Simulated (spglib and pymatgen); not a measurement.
Simulated powder pattern, Fe Kα, λ = 1.93735 Å (kinematic, ideal powder, no thermal factors, no anomalous dispersion; the 14 strongest lines at most, above 1 %, up to 2θ = 90°):

```
2θ (°)  I/Imax (%)
------  ----------
27.84           20
38.07           31
38.82           44
44.19           14
46.16           54
52.28           33
53.04           88
54.60           16
54.77          100
57.52           45
76.73           25
79.59           13
81.44           19
89.37           27
```

Problem. Which structure gives this pattern?
(A) La2CdNi2, Cmmm (No. 65), a = 4.0052 Å, b = 14.9336 Å, c = 3.8402 Å, α = β = γ = 90.00°
(B) LaAlNi4, Cmmm (No. 65), a = 5.1505 Å, b = 8.4488 Å, c = 4.0264 Å, α = β = γ = 90.00°
(C) La(NiGe)2, I4/mmm (No. 139), a = b = 4.1843 Å, c = 9.8816 Å, α = β = γ = 90.00°
(D) La(SiNi)2, I4/mmm (No. 139), a = b = 4.1036 Å, c = 9.6519 Å, α = β = γ = 90.00°

Solution. B, LaAlNi4, Cmmm (No. 65), a = 5.1505 Å, b = 8.4488 Å, c = 4.0264 Å, α = β = γ = 90.00°

Other candidates: La2CdNi2, DFT-relaxed, Materials Project mp-1207146; La(SiNi)2, DFT-relaxed, Materials Project mp-5898; La(NiGe)2, DFT-relaxed, Materials Project mp-19979.

Structure: Materials Project mp-1222929, relaxed with DFT. (spglib and pymatgen; tolerance 0.01 Å.)
